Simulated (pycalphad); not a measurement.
Source of the numbers: pycalphad with the COST 507 light-alloy database (1999); pressure 1 atm. The database dates from 1999; later assessments differ in places, in temperatures and in the compounds included. Amounts are mole fractions of atoms.

### Question
Give the equilibrium state of Li-33.15Al (at.%) at 127 °C.

### Answer
AL4LI9, fraction 0.742, with 30.8 Al at.%; AL2LI3, fraction 0.258, with 40.0 Al at.%.

### Question
Give the equilibrium state of Li-33.15Al (at.%) at 427 °C.

### Answer
AL2LI3, fraction 0.727, with 40.0 Al at.%; LIQUID, fraction 0.273, with 14.9 Al at.%.

Database names, with the compositions (at.%) that they take in these runs: AL2LI3: Li 60 Al 40; AL4LI9: Li 69 Al 31.
